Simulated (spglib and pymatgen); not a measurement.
TbSi₂IrRh in I-4m2

```cif
data_Ir2Rh2Si4Tb2
_chemical_formula_sum 'Tb2 Si4 Ir2 Rh2'
_space_group_name_H-M_alt 'I-4m2'
_space_group_IT_number 119
_space_group_name_Hall 'I -4 -2'
_cell_length_a 4.08182
_cell_length_b 4.08182
_cell_length_c 9.99555
_cell_angle_alpha 90.000
_cell_angle_beta 90.000
_cell_angle_gamma 90.000
loop_
_atom_site_label
_atom_site_type_symbol
_atom_site_symmetry_multiplicity
_atom_site_Wyckoff_symbol
_atom_site_fract_x
_atom_site_fract_y
_atom_site_fract_z
_atom_site_occupancy
Tb1 Tb 2 a 0.00000 0.00000 0.00000 1
Si1 Si 4 e 0.00000 0.00000 0.37839 1
Ir1 Ir 2 d 0.50000 0.00000 0.25000 1
Rh1 Rh 2 c 0.00000 0.50000 0.25000 1
```

Task: Do the factor-group analysis of the Γ-point phonons.

Result: Point group -42m, 5 atoms in the primitive cell, 15 modes. Γ = A1 + 4B2 + 5E. Acoustic: B2 + E. IR active: 3B2 + 4E. Raman active: A1 + 3B2 + 4E. Silent: none. (Labels as in phonopy's character tables, standard setting.)

Task: State what symmetry allows for the dielectric, piezoelectric and elastic tensors.

Result: 
| Item | Value |
|---|---|
| Point group | -42m |
| Centre of inversion | no |
| Chiral (Sohncke) group | no |
| Spontaneous polarisation | forbidden |
| Dielectric tensor | 2 independent; non-zero ε11, ε22, ε33 |
| Piezoelectric tensor | 2 independent; non-zero d15, d24, d31, d32 |
| Elastic tensor | 6 independent; non-zero C11, C12, C13, C22, C23, C33, C44, C55, C66 |

(Cartesian frame: a along x, b in the xy plane; Voigt indices.)

Coordinates from mp-1217476 of the Materials Project (computed, not measured). Analysis: spglib and pymatgen, 0.01 Å.
